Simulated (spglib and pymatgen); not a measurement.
A powder of InGa(CuTe₂)₂ is tetragonal.

Simulated powder pattern, Cu Kα, λ = 1.54184 Å (kinematic, ideal powder, no thermal factors, no anomalous dispersion; the 18 strongest lines at most, above 1 %, up to 2θ = 90°):

| 2θ (°) | I/Imax (%) |
|---|---|
| 25.03 | 100 |
| 26.11 | 2.1 |
| 28.94 | 2.3 |
| 33.28 | 3.8 |
| 41.39 | 24 |
| 41.48 | 49 |
| 48.98 | 29 |
| 49.14 | 15 |
| 59.97 | 7.3 |
| 60.25 | 3.9 |
| 66.02 | 5.4 |
| 66.15 | 11 |
| 75.55 | 14 |
| 75.73 | 7.4 |
| 80.99 | 5.6 |
| 81.11 | 3.0 |
| 81.35 | 3.2 |
| 89.96 | 2.1 |

Question: Assign Miller indices and find the cell.

Answer: Centring I, a = b = 6.1698 Å, c = 12.2887 Å, α = β = γ = 90.00°. Lines: 25.03° (112), 26.11° (103), 28.94° (200), 33.28° (211)+(121), 41.39° (220), 41.48° (204), 48.98° (312)+(132), 49.14° (116), 59.97° (400), 60.25° (008), 66.02° (332), 66.15° (136)+(316), 75.55° (424)+(244), 75.73° (228), 80.99° (152)+(512), 81.11° (336), 81.35° (1 1 10), 89.96° (440). The structure behind the pattern has space group I-4 (No. 82); the lines alone need not fix it.

Coordinates from mp-1224050 of the Materials Project (computed, not measured). Worked out with spglib and pymatgen to 0.01 Å.
